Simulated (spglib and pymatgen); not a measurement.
```
CELL_PARAMETERS angstrom
     -2.08394     2.08394     6.89217
      2.08394    -2.08394     6.89217
      2.08394     2.08394    -6.89217
ATOMIC_POSITIONS crystal
  Ba 0.00000 0.00000 0.00000
  Al 0.75000 0.25000 0.50000
  Al 0.25000 0.75000 0.50000
  Ge 0.63927 0.63927 0.00000
  Ge 0.36073 0.36073 0.00000
```

**Question.** Give the reciprocal lattice vectors (with 2π) and the volume of the Brillouin zone.

**Answer.** rows in 1/Å:
```
0.0000  1.5075  0.4558
1.5075  0.0000  0.4558
1.5075  1.5075  0.0000
```

Zone volume 2.072 Å⁻³.

**Question.** How many irreducible k-points remain of a Γ-centred 11×11×11 mesh, with time reversal?

**Answer.** 126 of 1331.

Structure: Materials Project mp-31059, relaxed with DFT. Analysis: spglib and pymatgen, 0.01 Å.
